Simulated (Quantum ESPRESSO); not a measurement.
# Collinear magnetic orders of MnAgO2 with Quantum ESPRESSO, part 3 of 3

Does MnAgO2 prefer parallel or opposed moments, or none?

Quantum ESPRESSO 7.5; RPBE; plane waves with GBRV 1.5 PBE potentials, no spin-orbit coupling.

So far: Starting point; Run 1, typed as ferro +; Run 2, typed as antiferro q=(0,0,1/2) +−; Run 3 (antiferro q=(1/2,1/2,1/2) +−).

### 5. Run 4 (antiferro q=(0,1/2,0) +−)

The cell is doubled to 8 atoms to hold this order.

File pw.in:

```
&CONTROL
  calculation = 'scf'
  prefix = 'pwscf'
  outdir = './tmp'
  pseudo_dir = './pseudo'
  disk_io = 'nowf'
  tprnfor = .true.
  tstress = .true.
/
&SYSTEM
  ibrav = 0
  nat = 8
  ntyp = 4
  ecutwfc = 40
  ecutrho = 280
  nbnd = 59
  input_dft = 'rpbe'
  occupations = 'smearing'
  smearing = 'fd'
  degauss = 0.00183747
  nspin = 2
  starting_magnetization(1) = 0.3
  starting_magnetization(2) = -0.3
  starting_magnetization(3) = 0
  starting_magnetization(4) = 0
/
&ELECTRONS
  conv_thr = 1.6d-08
  electron_maxstep = 150
  mixing_beta = 0.3
/
ATOMIC_SPECIES
Mn1    54.9380 mn_pbe_v1.5.uspp.F.UPF
Mn2    54.9380 mn_pbe_v1.5.uspp.F.UPF
Ag    107.8682 ag_pbe_v1.4.uspp.F.UPF
O      15.9990 o_pbe_v1.2.uspp.F.UPF
CELL_PARAMETERS bohr
   5.2421774592   -2.7431139242    0.0000000000
  10.4843549183    5.4862278484    0.0000000000
  -2.4802965501    0.0000000000   11.7379413686
ATOMIC_POSITIONS crystal
Mn1     0.5000000000    0.2500000000    0.5000000000
Mn2     0.5000000000    0.7500000000    0.5000000000
Ag      0.0000000000    0.0000000000    0.0000000000
Ag      0.0000000000    0.5000000000    0.0000000000
O       0.1009910600    0.0504955300    0.3356169600
O       0.1009910600    0.5504955300    0.3356169600
O       0.8990089400    0.4495044700    0.6643830400
O       0.8990089400    0.9495044700    0.6643830400
K_POINTS automatic
4 2 2 0 0 0
```

Command:

```bash
> OMP_NUM_THREADS=1 mpirun -n 2 pw.x -nk 2 -in pw.in > pw.out
```

What it wrote:

```text
     [... lines left out ...]
Program PWSCF v.7.5 starts
     [... lines left out ...]
     number of atoms/cell      =            8
     [... lines left out ...]
     number of electrons       =        92.00
     number of Kohn-Sham states=           59
     kinetic-energy cutoff     =      40.0000  Ry
     charge density cutoff     =     280.0000  Ry
     scf convergence threshold =      1.6E-08
     [... lines left out ...]
      2 Sym. Ops., with inversion, found ( 1 have fractional translation)
     [... lines left out ...]
     number of k points=    12  Fermi-Dirac smearing, width (Ry)=  0.0018
     [... lines left out ...]
     iteration # 13     ecut=    40.00 Ry     beta= 0.30
     [... lines left out ...]
     Magnetic moment per site  (integrated on atomic sphere of radius R)
     atom   1 (R=0.255)  charge= 11.8903  magn=  3.1380
     atom   2 (R=0.255)  charge= 11.8903  magn= -3.1380
     atom   3 (R=0.275)  charge= 15.4797  magn= -0.0000
     atom   4 (R=0.275)  charge= 15.4797  magn= -0.0000
     atom   5 (R=0.255)  charge=  5.3503  magn=  0.0311
     atom   6 (R=0.255)  charge=  5.3503  magn= -0.0311
     atom   7 (R=0.255)  charge=  5.3503  magn=  0.0311
     atom   8 (R=0.255)  charge=  5.3503  magn= -0.0311
     [... lines left out ...]
     the Fermi energy is    12.5468 ev
!    total energy              =   -1143.28529940 Ry
     estimated scf accuracy    <          7.1E-09 Ry
     smearing contrib. (-TS)   =      -0.00000009 Ry
     [... lines left out ...]
     total magnetization       =    -0.00 Bohr mag/cell
     absolute magnetization    =     7.71 Bohr mag/cell
     convergence has been achieved in  13 iterations
     [... lines left out ...]
     Total force =     0.013991     Total SCF correction =     0.000081
     [... lines left out ...]
          total   stress  (Ry/bohr**3)                   (kbar)     P=       69.40
     [... lines left out ...]
```

It took 63 s on 2 MPI ranks of Arm Neoverse V2, shared host; peak memory 0.39 GiB; 2.1 min of CPU time.

Numbers from this step:

```yaml
smearing_term_ts: 1.27e-6 eV
pressure: 6.940 GPa
magnetization: 0 μB
absolute_magnetization: 7.707 μB
final_state: antiferromagnetic
largest_moment: 3.138 μB
```

### 6. Start 5: no spin polarisation

File pw.in:

```
&CONTROL
  calculation = 'scf'
  prefix = 'pwscf'
  outdir = './tmp'
  pseudo_dir = './pseudo'
  disk_io = 'nowf'
  tprnfor = .true.
  tstress = .true.
/
&SYSTEM
  ibrav = 0
  nat = 4
  ntyp = 3
  ecutwfc = 40
  ecutrho = 280
  nbnd = 32
  input_dft = 'rpbe'
  occupations = 'smearing'
  smearing = 'fd'
  degauss = 0.00183747
/
&ELECTRONS
  conv_thr = 8d-09
  electron_maxstep = 150
  mixing_beta = 0.3
/
ATOMIC_SPECIES
Mn     54.9380 mn_pbe_v1.5.uspp.F.UPF
Ag    107.8682 ag_pbe_v1.4.uspp.F.UPF
O      15.9990 o_pbe_v1.2.uspp.F.UPF
CELL_PARAMETERS bohr
   5.2421774592   -2.7431139242    0.0000000000
   5.2421774592    2.7431139242    0.0000000000
  -2.4802965501    0.0000000000   11.7379413686
ATOMIC_POSITIONS crystal
Mn      0.5000000000    0.5000000000    0.5000000000
Ag      0.0000000000    0.0000000000    0.0000000000
O       0.1009910600    0.1009910600    0.3356169600
O       0.8990089400    0.8990089400    0.6643830400
K_POINTS automatic
4 4 2 0 0 0
```

What it wrote:

```text
     [... lines left out ...]
Program PWSCF v.7.5 starts
     [... lines left out ...]
     number of atoms/cell      =            4
     [... lines left out ...]
     number of electrons       =        46.00
     number of Kohn-Sham states=           32
     kinetic-energy cutoff     =      40.0000  Ry
     charge density cutoff     =     280.0000  Ry
     scf convergence threshold =      8.0E-09
     [... lines left out ...]
      4 Sym. Ops., with inversion, found
     [... lines left out ...]
     number of k points=    14  Fermi-Dirac smearing, width (Ry)=  0.0018
     [... lines left out ...]
     iteration # 14     ecut=    40.00 Ry     beta= 0.30
     [... lines left out ...]
     the Fermi energy is    12.2333 ev
!    total energy              =    -571.52569692 Ry
     estimated scf accuracy    <          2.6E-09 Ry
     smearing contrib. (-TS)   =      -0.00197841 Ry
     [... lines left out ...]
     convergence has been achieved in  14 iterations
     [... lines left out ...]
     Total force =     0.071170     Total SCF correction =     0.000037
     [... lines left out ...]
          total   stress  (Ry/bohr**3)                   (kbar)     P=      -35.29
     [... lines left out ...]
```

It took 11 s on 2 MPI ranks; peak memory 0.18 GiB; 21 s of CPU time.

Read from the output:

| Item | Value |
| --- | --- |
| smearing term TS | 0.02692 eV |
| pressure | -3.529 GPa |
| final state | non-magnetic (no spin polarisation) |

### 7. The states side by side

An order is kept where moments of 0.15 μB or more survive with the typed signs; meshes match where a doubled cell samples the same k points as the first cell.

Orders:

```csv
start,final state,typed order kept,energy over the lowest (meV a seeded atom),largest site moment (μB),net moment (μB a cell of the first run),mesh matched,CPU time (s)
ferro +,ferromagnetic,yes,93.41,3.205,3.938,yes,34.97
"antiferro q=(0,0,1/2) +-",antiferromagnetic,yes,82.29,3.207,0,yes,100.5
"antiferro q=(1/2,1/2,1/2) +-",antiferromagnetic,yes,64.01,3.161,0,no,156.6
"antiferro q=(0,1/2,0) +-",antiferromagnetic,yes,0,3.138,0,yes,126
no spin polarisation,non-magnetic,-,1591,0,0,yes,21.32
```

### 8. Outcome

```yaml
lowest_state_found: antiferromagnetic (from antiferro q=(0,1/2,0) +-)
largest_site_moment: 3.14 μB
next_state_with_moments: antiferromagnetic, 64.0 meV a seeded atom higher
state_without_moments: 1591 meV a seeded atom higher
```

**Reading.** Forming the moments gains more than four times the spread of the orders, as local moments do. The k meshes of the cells are not all equivalent, which blurs small differences. Only these 5 starts were compared; other wavevectors, canted and longer-period orders were not. The pseudopotentials were made with another functional, an inconsistency that can move energies. No Hubbard term acts here. In such compounds local and semilocal functionals without one often delocalise the d electrons, and can shrink or lose moments and miss the size, sign and order of the couplings.

[Logs and program files are shortened in this print: banners, set-up blocks, solver, clock and traceback lines can be left out without a mark of their own.]

[Logs are printed without paths, hosts, clocks, repeated set-up lines and the standing remarks that a program may print on its own settings, such as how far it seeks lower states.]

[Hosts, paths, dates, database ids (printed as entryN), source tags and the programs' standing remarks are cut or masked in the printed files.]

[Where a cell is said to come from a database of computed structures, the database is the Materials Project.]
